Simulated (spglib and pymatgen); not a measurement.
This cell was written in a non-standard basis with a shifted origin.

```
KYH8N4
1.0
   -2.99654    16.92691     5.24424
    7.35854     0.00000     0.00000
    6.67581    -8.46346    -5.24424
H K N Y
16 2 8 2
Cartesian
  2.04925  10.95679   1.93539
  8.02734   5.42677   0.55353
  8.16196   8.24171   0.28188
  4.20450   4.39930  -0.07735
  8.14827  -2.26821  -2.43464
  9.38204  -1.24075  -2.69947
  4.61258  -1.24075  -1.80376
  3.77129   9.12868   1.42774
  5.01711  11.84376   3.08125
  6.79358   4.39930   0.81836
  5.84634  -2.26821  -2.06859
  2.97073   5.42676   0.18748
  3.54752   0.66523  -0.68673
  2.83611   8.24171   0.45913
  5.26956   2.49333  -1.19438
  2.98442  11.84376   2.90400
  6.99731   0.64153  -2.25161
  1.81977   2.51703   0.37051
  7.19562   8.57009   0.18171
  5.98345  11.51538   3.18142
  3.82133   5.05437   0.61384
  2.01808  11.51538   2.80383
  3.80245   8.57009   0.55930
  4.99575  -1.89582  -2.49495
  8.99887  -1.89582  -2.00828
  7.17675   5.05437   0.12717
  0.32150  13.17929   2.99263
  5.49904   6.90618   0.37051
```

What is the symmetry of this crystal? Give space group, standard cell and sites.

Monoclinic, point group 2/m, Pearson symbol mS56; the primitive cell holds 28 atoms. Sites, in one of the equivalent choices of origin:

Space group C2/c (No. 15); a = 7.359 Å, b = 16.927 Å, c = 6.040 Å, α = 90.00°, β = 119.74°, γ = 90.00°

```json
[
 {"atom": "K", "site": "4e", "symmetry": "2", "x": "0.0000", "y": "0.6946", "z": "0.2500"},
 {"atom": "Y", "site": "4e", "symmetry": "2", "x": "0.0000", "y": "0.0647", "z": "0.7500"},
 {"atom": "H", "site": "8f", "symmetry": "1", "x": "0.3578", "y": "0.0227", "z": "0.2849"},
 {"atom": "H", "site": "8f", "symmetry": "1", "x": "0.1450", "y": "0.3564", "z": "0.2669"},
 {"atom": "H", "site": "8f", "symmetry": "1", "x": "0.2107", "y": "0.0834", "z": "0.3354"},
 {"atom": "H", "site": "8f", "symmetry": "1", "x": "0.1527", "y": "0.1960", "z": "0.5484"},
 {"atom": "N", "site": "8f", "symmetry": "1", "x": "0.2841", "y": "0.3370", "z": "0.2860"},
 {"atom": "N", "site": "8f", "symmetry": "1", "x": "0.2091", "y": "0.0447", "z": "0.2036"}
]
```

The structure is the DFT-relaxed one (GGA, GGA+U or r2SCAN) of Materials Project entry mp-758742. By spglib and pymatgen, symprec 0.01 Å.
